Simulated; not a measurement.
C4H11O2Si, SMILES [CH2][Si](C)(OC)OC, multiplicity 2.

The structure is a stationary point at B3LYP-D3(BJ)/def2-SVP. The isomer is the one that the SMILES or the coordinates give; other isomers of the formula were not compared. One conformer was computed; it need not be the lowest.

Two levels are set side by side: PBE/def2-SVPD and PBE0/def2-SVPD. Energy differences of separate SCF runs at the same geometry; the states with an electron removed or added have multiplicity 1 and 1. Differences are taken from unrounded values.

```tsv
quantity	PBE
vertical ionisation energy (eV)	8.75
vertical electron affinity (eV)	0.80
```

### Question
These are the PBE values. What does PBE0 give? (An estimate is asked for; the answer gives what the named calculation found.)

### Answer

```tsv
quantity	PBE0	PBE minus PBE0
vertical ionisation energy (eV)	9.26	-0.51
vertical electron affinity (eV)	0.64	0.16
```
